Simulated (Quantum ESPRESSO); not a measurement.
# Cs$_{2}$RbAsF$_{6}$ (Fm-3m) under strain

```
Cs2RbAsF6
1.0
    0.00000     4.79497     4.79497
    4.79497     0.00000     4.79497
    4.79497     4.79497     0.00000
Cs Rb As F
2 1 1 6
Direct
  0.75000   0.75000   0.75000
  0.25000   0.25000   0.25000
  0.50000   0.50000   0.50000
  0.00000   0.00000   0.00000
  0.78300   0.21700   0.21700
  0.21700   0.78300   0.78300
  0.21700   0.78300   0.21700
  0.78300   0.21700   0.78300
  0.21700   0.21700   0.78300
  0.78300   0.78300   0.21700
```
The cell was made here from a computed Materials Project entry: atoms relaxed in the unchanged cell (PBE without dispersion, pw.x of a modified build of Quantum ESPRESSO, symmetry kept). The parent is Cs2RbAsF6 in Fm-3m; whether this form has been observed was not checked. Stability against distortions was not tested.

The last row's change in full: strained by +2 % along the cube axis and by -1 % across it, atoms relaxed (PBE, pw.x of Quantum ESPRESSO); the other rows go along the same path.

Method: field gradients by a PBE PAW density (pw.x of Quantum ESPRESSO, JTH datasets) with the all-electron reconstruction of Petrilli and co-workers, 22.5 Ha, k-mesh 4×4×4 through Γ. Values are those of the named site's first atom. Cores are frozen. Against all-electron runs on small test molecules, this scheme's |Vzz| missed by −8 % on As, −6 to +4 % (−29 % in KF) on F. Cs, Rb had no test against all-electron runs. Spin–orbit coupling is left out, a limit on Cs.

Unchanged cell: Vzz Cs (a.u.) = 0.000, Vzz Rb (a.u.) = 0.000, Vzz As (a.u.) = 0.000, Vzz F1 (a.u.) = 0.726, Vzz F2 (a.u.) = 0.726.

How do these values move along the path (axial strain (%): -2, +2)?


```tsv
axial strain (%)	Vzz Cs (a.u.)	Vzz Rb (a.u.)	Vzz As (a.u.)	Vzz F1 (a.u.)	Vzz F2 (a.u.)
-2	0.011	-0.252	-0.119	0.733	0.702
0	0.000	0.000	0.000	0.726	0.726
+2	-0.002	0.242	0.107	0.714	0.741
```

As single numbers, gradients under 0.02 a.u. lie near what cutoff and mesh leave (some 0.003 a.u. in our sweeps); these rows share cutoff and mesh counts, so their differences are steadier.
